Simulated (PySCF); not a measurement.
Gas-phase reaction: Ge3H8 + 3 Cl2 = 3 GeH2Cl2 + H2

Computed with PySCF and rigid-rotor harmonic-oscillator thermochemistry at 1 bar. † marks an energy on the PBE0/def2-TZVP geometry and frequencies; other levels use their own. 6-31G* has spherical d functions here. All species are closed-shell singlets. B3LYP is the form with VWN-RPA correlation. Ge: all electrons, no relativistic terms. The harmonic model lacks anharmonicity and excited electronic states, which grow with temperature; levels with a mode under 35 cm⁻¹ are left out. Internal rotation in Ge3H8 is treated as a harmonic vibration of one conformer, which makes the entropy rough.

ΔH° and ΔS° at 298 K: B3LYP/6-31G* -860 kJ, -24 J/K; BLYP/def2-TZVP† -793 kJ, -22 J/K; HF/6-31G* -955 kJ, -22 J/K; HF/def2-TZVP† -948 kJ, -22 J/K; M06-2X/def2-TZVP† -923 kJ, -22 J/K.

With the heat capacities included, give log10 K (1 bar) at 500, 800, 1600, 2000, 2500 K from B3LYP/6-31G*, BLYP/def2-TZVP†, HF/6-31G*, HF/def2-TZVP†, M06-2X/def2-TZVP†.


| T (K) | B3LYP/6-31G* | BLYP/def2-TZVP† | HF/6-31G* | HF/def2-TZVP† | M06-2X/def2-TZVP† |
|---|---|---|---|---|---|
| 500 | 88.6 | 81.7 | 98.7 | 97.9 | 95.3 |
| 800 | 54.9 | 50.7 | 61.3 | 60.8 | 59.2 |
| 1600 | 26.8 | 24.7 | 30.0 | 29.8 | 28.9 |
| 2000 | 21.1 | 19.5 | 23.7 | 23.5 | 22.9 |
| 2500 | 16.5 | 15.3 | 18.6 | 18.5 | 18.0 |
